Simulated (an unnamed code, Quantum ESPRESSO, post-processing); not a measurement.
# Screening and band shifts of 1T-CaClI, 2 layers, AB stacking, part 5 of 7

How does 1T-CaClI, 2 layers, AB stacking respond to a gate-like field without added charge?

Quantum ESPRESSO 7.5; plane-wave DFT, PBE, GBRV ultrasoft pseudopotentials; geometry and cross-check by the unnamed code with PAW datasets.

So far. Step 11 (SCF with pw.x: field 0.3 V/Å): The dipole goes from 0.0879 to 0.3157 e Å, 0.7596 e Å per V/Å. Step 12 (Electrostatic potential): The slope in the vacuum is 0.300 eV/Å for an applied 0.30 V/Å, as it should be.

### Step 13. Bands along a path: field 0.3 V/Å

Input file f3.bands.in:

```
&control
  prefix = 'f3.bands'
  outdir = './out'
  pseudo_dir = './pseudo'
  calculation = 'bands'
  tefield = .true.
  dipfield = .true.
/
&system
  ibrav = 0
  nat = 6
  ntyp = 3
  ecutwfc = 40
  ecutrho = 200
  occupations = 'smearing'
  smearing = 'fd'
  degauss = 0.004
  edir = 3
  emaxpos = 0.97
  eopreg = 0.04
  eamp = 0.00583407
  nbnd = 30
/
&electrons
  conv_thr = 1e-07
  mixing_beta = 0.4
  electron_maxstep = 120
  mixing_mode = 'local-TF'
/
ATOMIC_SPECIES
  I   126.9045  i_pbe_v1.uspp.F.UPF
  Ca  40.0780  ca_pbe_v1.uspp.F.UPF
  Cl  35.4500  cl_pbe_v1.4.uspp.F.UPF
CELL_PARAMETERS angstrom
  4.25924098959971 0.00000000000000 0.00000000000000
  -2.12962049479986 3.68861089783332 -0.00000000000000
  0.00000000000000 -0.00000000000000 26.69550169150000
ATOMIC_POSITIONS crystal
  I   0.666666666667 0.333333333333 0.322306698796
  Ca  -0.000000000000 -0.000000000000 0.393078157437
  Cl  0.333333333333 0.666666666667 0.441166258841
  I   0.000000000000 -0.000000000000 0.559586118880
  Ca  0.333333333333 0.666666666667 0.630134656969
  Cl  0.666666666667 0.333333333333 0.678841045977
K_POINTS crystal_b
4
  0.0000000000 0.0000000000 0.0000000000 14
  0.5000000000 0.0000000000 0.0000000000 14
  0.3333333333 0.3333333333 0.0000000000 14
  0.0000000000 0.0000000000 0.0000000000 1
```

Started as:

```
> cp -r out/f3.save out/f3.bands.save
> cp out/f3.xml out/f3.bands.xml
> OMP_NUM_THREADS=1 mpirun -n 4 pw.x -nk 4 -in f3.bands.in > f3.bands.out
```

Numbers of over 12 decimals in the logs are rounded to 6 here.

Output:

```text
[banner, memory and clock lines left out]
Program PWSCF v.7.5 starts
[citation notice left out]

[...]
bravais-lattice index     =            0
     lattice parameter (alat)  =       8.0488  a.u.
     unit-cell volume          =    2830.2822 (a.u.)^3
     number of atoms/cell      =            6
     number of atomic types    =            3
     number of electrons       =        48.00
     number of Kohn-Sham states=           30
     kinetic-energy cutoff     =      40.0000  Ry
     charge density cutoff     =     200.0000  Ry
     Exchange-correlation=  SLA  PW   PBX  PBC
                           (   1   4   3   4   0   0   0)

[...]
PseudoPot. # 1 for I  read from file:
     ./pseudo/i_pbe_v1.uspp.F.UPF
     Pseudo is Ultrasoft + core correction, Zval =  7.0
     Generated by new atomic code, or converted to UPF format
     Using radial grid of  893 points,  6 beta functions with:
                l(1) =   0
                l(2) =   0
                l(3) =   1
                l(4) =   1
                l(5) =   2
                l(6) =   2
     Q(r) pseudized with  8 coefficients,  rinner =    1.500   1.500   1.500
                                                       1.500   1.500

     PseudoPot. # 2 for Ca read from file:
     ./pseudo/ca_pbe_v1.uspp.F.UPF
     Pseudo is Ultrasoft + core correction, Zval = 10.0
     Generated by new atomic code, or converted to UPF format
     Using radial grid of  845 points,  6 beta functions with:
                l(1) =   0
                l(2) =   0
                l(3) =   1
                l(4) =   1
                l(5) =   2
                l(6) =   2
     Q(r) pseudized with  8 coefficients,  rinner =    1.500   1.500   1.500
                                                       1.500   1.500

     PseudoPot. # 3 for Cl read from file:
     ./pseudo/cl_pbe_v1.4.uspp.F.UPF
     Pseudo is Ultrasoft + core correction, Zval =  7.0
     Generated by new atomic code, or converted to UPF format
     Using radial grid of  909 points,  6 beta functions with:
                l(1) =   0
                l(2) =   0
                l(3) =   1
                l(4) =   1
                l(5) =   2
                l(6) =   2
     Q(r) pseudized with  8 coefficients,  rinner =    1.300   1.300   1.300
                                                       1.300   1.300

     atomic species   valence    mass     pseudopotential
     I                 7.00   126.90450     I ( 1.00)
     Ca               10.00    40.07800     Ca( 1.00)
     Cl                7.00    35.45000     Cl( 1.00)

     No symmetry found

[...]
number of k points=    43  Fermi-Dirac smearing, width (Ry)=  0.0040
[...]
Dense  grid:   134915 G-vectors     FFT dimensions: (  40,  40, 240)

     Smooth grid:    96683 G-vectors     FFT dimensions: (  36,  36, 216)

     Check: negative core charge=   -0.000002

     The potential is recalculated from file :
     ./out/f3.bands.save/charge-density

     negative rho (up, down):  2.956E-02 0.000E+00

     Adding external electric field

     Computed dipole along edir(3) :
        Dipole                0.5967 Ry au,          1.5166 Debye
        Dipole field          0.0026 Ry au,

        E field amplitude [Ha a.u.]:  5.8341E-03
        Potential amp.        0.3085 Ry
        Total length         48.4293 bohr

     Starting wfcs are   36 randomized atomic wfcs

     Band Structure Calculation
     Davidson diagonalization with overlap

     ethr =  2.08E-10,  avg # of iterations = 66.0

     End of band structure calculation

          k = 0.0000 0.0000 0.0000 ( 12059 PWs)   bands (ev):

   -41.6190 -41.5870 -22.6623 -22.6290 -22.6055 -22.6055 -22.5724 -22.5724
   -16.0696 -15.9674 -13.0572 -13.0394  -4.9171  -4.5377  -4.3278  -4.3278
    -4.2183  -4.2183  -3.1725  -2.6404  -1.9511  -1.9511  -1.9196  -1.9196
     2.4882   2.7655   2.7835   2.7835   2.8335   2.8335

          k = 0.0357 0.0206 0.0000 ( 12008 PWs)   bands (ev):

   -41.6190 -41.5870 -22.6620 -22.6287 -22.6065 -22.6056 -22.5734 -22.5726
   -16.0679 -15.9658 -13.0536 -13.0361  -4.9111  -4.5378  -4.3380  -4.3282
    -4.2297  -4.2186  -3.1612  -2.6430  -1.9850  -1.9598  -1.9578  -1.9277
     2.5131   2.7561   2.7826   2.7972   2.8292   2.8480

[...]
```

Band numbers count within the set of bands kept for display. Electronic bands along the path, in eV, zero at the highest filled level of the SCF mesh; v1 is the highest filled band, c1 the lowest empty one:

```
  point     v4     v3     v2     v1    c1    c2    c3    c4
      Γ  -0.03  -0.03   0.00   0.00  4.41  4.69  4.70  4.70
halfway  -0.87  -0.74  -0.33  -0.30  4.22  4.32  4.99  5.19
      M  -1.06  -0.86  -0.57  -0.56  3.88  4.08  5.49  5.60
halfway  -1.05  -0.99  -0.90  -0.85  4.27  4.46  5.27  5.36
      K  -1.40  -1.26  -0.98  -0.95  4.79  4.85  5.08  5.16
halfway  -0.88  -0.80  -0.53  -0.50  4.45  4.53  4.79  4.93
      Γ  -0.03  -0.03   0.00   0.00  4.41  4.69  4.70  4.70
```

Upper empty bands that drop with the field can be states of the vacuum, held by the sawtooth; they depend on the cell's width.

Along this path the valence top lies at Γ and the conduction bottom at M.

### Step 14. Density by pp.x

The density shows how far the electrons spill into the vacuum.

Input file f0.rho.in:

```
&inputpp
  prefix = 'f0'
  outdir = './out'
  filplot = 'f0.rho.dat'
  plot_num = 0
/
```

Started as:

```
> OMP_NUM_THREADS=1 mpirun -n 4 pp.x -in f0.rho.in > f0.rho.out
```

Output:

```text
[banner, memory and clock lines left out]
Program POST-PROC v.7.5 starts

          URL

     ./out/f0.save/

     IMPORTANT: XC functional enforced from input :
     Exchange-correlation= PBE
                           (   1   4   3   4   0   0   0)
     Any further DFT definition will be discarded
     Please, verify this is what you really want

     Check: negative core charge=   -0.000002

     negative rho (up, down):  2.956E-02 0.000E+00

     Adding external electric field

     Computed dipole along edir(3) :
        Dipole                0.1661 Ry au,          0.4221 Debye
        Dipole field          0.0007 Ry au,

        Potential amp.       -0.0714 Ry
        Total length         48.4293 bohr

     Calling punch_plot, plot_num =   0
     Writing data to file  f0.rho.dat
     Message from routine chdens:
     namelist plot not found or invalid, exiting
```

Read from the output:

```
electrons by integration : 48.00 e
```

The valence density, planar mean oscillates, so the rows of the table below give means over windows of 2 Å about each position, cut where the curve ends. Its maxima inside the range that stand out by 2 % of the span (Å: e/Å³): 8.7: 0.244, 10.7: 0.529, 15.0: 0.244, 16.9: 0.526. Its minima: 9.6: 0.186, 13.2: 0.0310, 15.9: 0.187.

Mean over planes. Valence density, planar mean against z; means over each step:

```
z (Å)  valence density, planar mean (e/Å³)
 3.00                                    0
 5.00                               1.7e-4
 7.00                               0.0503
 9.00                                0.219
11.00                                0.408
13.00                                0.110
15.00                                0.206
17.00                                0.394
19.00                                0.139
21.00                               5.8e-4
23.00                               9.7e-7
```

Valence density in the ca plane at fractional y = 0.333, with atoms of I and Cl within 0.2 Å of it. It is the smooth field of the valence electrons, not physical close to the nuclei.

Ten steps, logarithmic in the rise over the least value, from '0' (0.0 e/Å³) to '9' (1.8 e/Å³), each cell a mean:
```
00000000001245676654323332211123444333356665
00000000002357777764322211100112232223578997
00000000012467686775321110000011122123589999
00000000012477697775321100000001111123689489
00000000012467666775321111000011222223589999
00000000001357777764322221100112333223468887
00000000001235666543333333211233444333345654
00000000000123444433344554322245555443333332
00000000000012233333445555322345666544432211
00000000000012233333445555322345666544332211
00000000000123444433334444321234555443333432
```
Columns run along c (16.0 Å, from fractional 0.12 to 0.72 of the cell), rows up along a (4.3 Å). Atoms in or near the plane, at fractional coordinates: I at (0.32, 0.67), Cl at (0.68, 0.67).

The density integrates to 48.000 electrons, as the 48 of the input ask.

### Step 15. Valence density

Input file f2.rho.in:

```
&inputpp
  prefix = 'f2'
  outdir = './out'
  filplot = 'f2.rho.dat'
  plot_num = 0
/
```

Started as:

```
> OMP_NUM_THREADS=1 mpirun -n 4 pp.x -in f2.rho.in > f2.rho.out
```

### Step 16. Charge moved by a field of 0.2 V/Å

This step gave:

```
largest charge moved across a plane : 0.001021 e/Å²
dipole step                         : -1.749 eV
```

Planar mean against z:

z (Å), planar mean (e/Å³) and a bar from the least value:
```
      2.5    0.00000 ##############
      3.0    0.00000 ##############
      3.5    0.00000 ##############
      4.0    0.00000 ##############
      4.5    0.00000 ##############
      5.0    0.00001 ##############
      5.5    0.00003 ###############
      6.0    0.00008 ################
      6.5    0.00022 ###################
      7.0    0.00048 #########################
      7.5    0.00069 ##############################
      8.0    0.00036 ######################
      8.5    0.00016 ##################
      9.0   -0.00002 ##############
      9.5   -0.00030 #######
     10.0   -0.00026 ########
     10.5    0.00004 ###############
     11.0    0.00014 #################
     11.5   -0.00001 ##############
     12.0   -0.00023 #########
     12.5   -0.00047 ###
     13.0   -0.00018 ##########
     13.5    0.00035 ######################
     14.0    0.00057 ###########################
     14.5    0.00027 ####################
     15.0    0.00009 ################
     15.5   -0.00008 #############
     16.0   -0.00037 ######
     16.5   -0.00014 ###########
     17.0    0.00008 ################
     17.5    0.00012 #################
     18.0   -0.00006 #############
     18.5   -0.00034 #######
     19.0   -0.00063 
     19.5   -0.00039 #####
     20.0   -0.00016 ###########
     20.5   -0.00005 #############
     21.0   -0.00002 ##############
     21.5    0.00000 ##############
     22.0    0.00000 ##############
     22.5    0.00000 ##############
     23.0    0.00000 ##############
     23.5    0.00000 ##############
```

Running integral, electrons below z against z:

```
z (Å)  running integral, electrons below z (e/Å²)
  3.0                                      3.6e-8
  3.5                                      1.2e-7
  4.0                                      4.0e-7
  4.5                                      1.3e-6
  5.0                                      4.3e-6
  5.5                                      1.4e-5
  6.0                                      4.2e-5
  6.5                                      1.2e-4
  7.0                                      3.0e-4
  7.5                                      6.2e-4
  8.0                                      8.9e-4
  8.5                                     0.00100
  9.0                                     0.00102
  9.5                                      9.3e-4
 10.0                                      7.7e-4
 10.5                                      7.4e-4
 11.0                                      7.9e-4
 11.5                                      8.2e-4
 12.0                                      7.5e-4
 12.5                                      5.6e-4
 13.0                                      3.9e-4
 13.5                                      4.7e-4
 14.0                                      7.3e-4
 14.5                                      9.2e-4
 15.0                                     0.00101
 15.5                                     0.00101
 16.0                                      8.7e-4
 16.5                                      7.4e-4
 17.0                                      7.5e-4
 17.5                                      8.2e-4
 18.0                                      8.2e-4
 18.5                                      7.1e-4
 19.0                                      4.3e-4
 19.5                                      1.8e-4
 20.0                                      6.1e-5
 20.5                                      1.9e-5
 21.0                                      5.3e-6
 21.5                                      1.4e-6
 22.0                                      3.9e-7
 22.5                                      1.0e-7
```

### Step 17. Polarisability from the dipole between 0 and 0.1 V/A

This step gave:

| Quantity | Value |
| --- | --- |
| change of slope in the vacuum | 0.10000 eV/Å |
| polarisability a cell | 10.94 Å³ |
| sheet polarisability 4πα/A | 8.750 Å |

Table of change of the potential energy, second field less first by z:

```
z (Å)  change of the potential energy, second field less first (eV)
  0.0                                                        -0.449
  0.5                                                        -0.848
  1.0                                                        -0.798
  1.5                                                        -0.748
  2.0                                                        -0.698
  2.5                                                        -0.648
  3.0                                                        -0.598
  3.5                                                        -0.548
  4.0                                                        -0.498
  4.5                                                        -0.448
  5.0                                                        -0.398
  5.5                                                        -0.348
  6.0                                                        -0.299
  6.5                                                        -0.252
  7.0                                                        -0.210
  7.5                                                        -0.179
  8.0                                                        -0.162
  8.5                                                        -0.155
  9.0                                                        -0.151
  9.5                                                        -0.146
 10.0                                                        -0.135
 10.5                                                        -0.119
 11.0                                                        -0.103
 11.5                                                       -0.0901
 12.0                                                       -0.0765
 12.5                                                       -0.0577
 13.0                                                       -0.0295
 13.5                                                       0.00244
 14.0                                                        0.0271
 14.5                                                        0.0400
 15.0                                                        0.0463
 15.5                                                        0.0502
 16.0                                                        0.0565
 16.5                                                        0.0697
 17.0                                                        0.0863
 17.5                                                         0.101
 18.0                                                         0.114
 18.5                                                         0.128
 19.0                                                         0.150
 19.5                                                         0.186
 20.0                                                         0.230
 20.5                                                         0.278
 21.0                                                         0.328
 21.5                                                         0.377
 22.0                                                         0.427
 22.5                                                         0.477
 23.0                                                         0.527
 23.5                                                         0.577
 24.0                                                         0.627
 24.5                                                         0.677
 25.0                                                         0.727
 25.5                                                         0.777
 26.0                                                         0.650
 26.5                                                        -0.140
```

### Step 18. Dipole against field

Dipole along the normal, dipole moment against applied field:

```
applied field (V/Å)  dipole along the normal, dipole moment (e·Å)
              0.000                                        0.0879
              0.100                                         0.164
              0.200                                         0.240
              0.300                                         0.316
```

### Step 19. Cross-check with the unnamed code: field 0.1 V/Å

As a check, the same structure is run in the unnamed code.

Level of this step: plane-wave DFT, PBE, unnamed-code PAW (unnamed code).

Input file input.yaml:

```yaml
crystal:
  lattice:
    - [4.2592409896, 0.0, 0.0]
    - [-2.1296204948, 3.6886108978, 0.0]
    - [0.0, 0.0, 26.6955016915]
  atoms:
    - { symbol: I, position: [0.6666666667, 0.3333333333, 0.3223066988] }
    - { symbol: Ca, position: [0.0, 0.0, 0.3930781574] }
    - { symbol: Cl, position: [0.3333333333, 0.6666666667, 0.4411662588] }
    - { symbol: I, position: [0.0, 0.0, 0.5595861189] }
    - { symbol: Ca, position: [0.3333333333, 0.6666666667, 0.630134657] }
    - { symbol: Cl, position: [0.6666666667, 0.3333333333, 0.678841046] }
kpoints:
  mp_grid: { grid: [6, 6, 1] }
hamiltonian:
  xc: pbe
scf:
  occupations: { method: fermi_dirac, width: 0.054 }
  convergence: { dr2_threshold: 1.0e-09 }
efield:
  axis: 3
  dipole_correction: true
  ramp_position: 0.97
  ramp_width: 0.04
  amplitude: 0.1
output:
  write_potential: true
  write_density: true
  volumetric_format: npy
```

Started as:

```
> dft run input.yaml --threads 4 --pin off --max-ram 8192MiB --backend cpu --events-out ev --progress --plain --runs-dir out
```

Output:

```text
[...]
Crystal: 6 atoms, lattice volume = 419.405 Å³
Basis set: ecut = 420 eV, 8171 PW (Γ)
Bands: 41, of which v1, the nominal top of the filled ones, is band 34 counted from 1 (33 counted from 0)
Symmetry: 6 space group operations
[...]
k-points: 7 of 36 (time reversal used)
[...]
SCF iter  11: F=-20830.530060 eV  HF=-20830.530060 eV  |F-HF|=9.82e-11  |Δ(HF+E_count)|=  6.15e-10  Δρ=1.70e-7  dr2=1.64e-10  ethr=1.47e-12  p=0.163 e·Å  D=7.03e-2 V/Å  ΔV_dip=-1.88 eV  dr2_dipole=9.73e-12  V_vac-E_F(+/−)=4.76/4.15 eV  ⟨swp⟩=13.7  Hψ=1064  notcnv=0
SCF 1 converged in 11 iterations: F = -20830.530060 eV  dr2 = 1.64e-10
[...]
SCF converged after 11 iterations
Free energy (F): -20830.530060 eV
[...]
Internal energy: -20830.530060 eV  (E = F + TS)
E sigma→0 (E₀):  -20830.530060 eV
Fermi energy:    0.447835 eV
Dipole field:    D = 0.070263 V/Å  (p = 0.162855 e·Å, saw-weighted, corrected)
Work function:   not extracted (applied field tilts the vacuum); planar V_es + V_field profile in the machine report
[...]
--- Band table (eV; the first three rows and the last of 7) ---
  k-point 0: bands = [... 30 lower, -1.7035, -1.7035, -1.3078, -1.3078, 2.7610, 2.9997, 2.9997, 3.0191, ... 3 higher]
  k-point 1: bands = [... 30 lower, -2.2352, -1.8897, -1.8589, -1.4651, 2.7079, 3.0457, 3.2090, 3.2700, ... 3 higher]
  k-point 2: bands = [... 30 lower, -2.5343, -2.2102, -2.1248, -1.7365, 2.3762, 2.7577, 3.5377, 3.7718, ... 3 higher]
  k-point 6: bands = [... 30 lower, -2.8124, -2.6999, -2.5980, -2.2685, 3.0995, 3.3185, 3.4789, 3.6085, ... 3 higher]
```

Wall time 5.2 s (4 threads); peak memory 0.77 GiB; 20 s of CPU time.

This step gave:

```
free energy             : -20830.5301 eV
Fermi energy            : 0.4478 eV
gap by band count       : 3.531 eV
dipole along the normal : 0.1629 e·Å
```

At 0.1 V/Å the unnamed code's dipole is 0.1629 e Å against 0.1638 from pw.x.

[end of part 5 of 7]

[Logs are printed without paths, hosts, clocks, repeated set-up lines and the standing remarks that a program may print on its own settings, such as how far it seeks lower states.]

[Hosts, paths, dates, database ids (printed as entryN), source tags and the programs' standing remarks are cut or masked in the printed files.]

[Maps of the electrostatic potential energy from the unnamed code leave out the sawtooth potential of an applied field or a dipole correction, so their vacuum need not be flat; planar profiles and work functions include it.]
